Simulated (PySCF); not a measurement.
Gas-phase reaction: 2 H₂SiNH + N₂H₂ = 4 N + 2 SiH₄

Method: PySCF energies plus ideal-gas RRHO corrections (1 bar). † marks an energy on the PBE0/def2-TZVP geometry and frequencies; other levels use their own. 6-31G* has spherical d functions here. Open shells (unrestricted): N (multiplicity 4); the rest are closed-shell singlets. B3LYP is the form with VWN-RPA correlation. H₂SiNH: computed as isolated molecules; such fragments, hydroxides, amides, oligomers or adducts are transient or little studied in the gas. The harmonic model lacks anharmonicity and excited electronic states, which grow with temperature; levels with a mode under 35 cm⁻¹ are left out.

```
level               ΔE electronic, kJ  ΔH°(298 K), kJ  ΔS°(298 K), J/K  ΔG°(600 K), kJ
------------------  -----------------  --------------  ---------------  --------------
B3LYP/6-31G*                     1397            1345              313            1153
BLYP/def2-TZVP†                  1588            1535              313            1343
M06-2X/def2-TZVP†                1454            1400              313            1209
PBE0/def2-SVP†                   1437            1383              313            1192
ωB97M-V/def2-TZVP†               1483            1429              313            1238
```
ΔH° is lowest at B3LYP/6-31G* and highest at BLYP/def2-TZVP†. No reference value is set beside these.
